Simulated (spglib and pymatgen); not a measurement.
Space group Pnma (No. 62); a = 10.461 Å, b = 3.795 Å, c = 10.383 Å, α = β = γ = 90.00°

| atom | site | symmetry | x | y | z |
|---|---|---|---|---|---|
| Tm | 4c | .m. | 0.1917 | 0.7500 | 0.0041 |
| Tm | 4c | .m. | 0.4896 | 0.2500 | 0.1870 |
| S | 4c | .m. | 0.1184 | 0.7500 | 0.4443 |
| S | 4c | .m. | 0.2266 | 0.2500 | 0.1935 |
| S | 4c | .m. | 0.0462 | 0.2500 | 0.8730 |

Problem. Which lines does a powder of this crystal give with Cu Kα1 radiation (λ = 1.54056 Å)?

Solution. Simulated powder pattern, Cu Kα1, λ = 1.54056 Å (kinematic, ideal powder, no thermal factors, no anomalous dispersion; the 30 strongest lines at most, above 1 %, up to 2θ = 90°):

| 2θ (°) | d (Å) | I/Imax (%) | hkl |
|---|---|---|---|
| 24.13 | 3.685 | 100 | (202) |
| 24.96 | 3.565 | 43 | (011) |
| 26.39 | 3.374 | 44 | (111) |
| 26.95 | 3.306 | 56 | (301) |
| 27.12 | 3.286 | 50 | (103) |
| 29.04 | 3.072 | 27 | (210) |
| 30.32 | 2.946 | 28 | (211) |
| 30.37 | 2.940 | 45 | (112) |
| 33.88 | 2.644 | 31 | (212) |
| 34.26 | 2.615 | 16 | (400) |
| 35.06 | 2.557 | 17 | (013) |
| 36.00 | 2.493 | 23 | (311) |
| 36.13 | 2.484 | 57 | (113) |
| 38.51 | 2.336 | 13 | (402) |
| 38.69 | 2.325 | 16 | (204) |
| 39.10 | 2.302 | 29 | (312) |
| 42.85 | 2.109 | 30 | (411) |
| 43.06 | 2.099 | 32 | (114) |
| 45.57 | 1.989 | 35 | (412) |
| 45.72 | 1.983 | 14 | (214) |
| 47.90 | 1.898 | 33 | (020) |
| 49.92 | 1.826 | 20 | (314) |
| 50.96 | 1.790 | 27 | (503) |
| 51.15 | 1.784 | 32 | (305) |
| 52.86 | 1.730 | 11 | (006) |
| 54.33 | 1.687 | 24 | (222) |
| 55.81 | 1.646 | 16 | (321) |
| 55.90 | 1.643 | 15 | (123) |
| 72.52 | 1.302 | 19 | (523) |
| 72.68 | 1.300 | 23 | (325) |

The structure is the DFT-relaxed one (GGA, GGA+U or r2SCAN) of Materials Project entry mp-974. (spglib and pymatgen; tolerance 0.01 Å.)
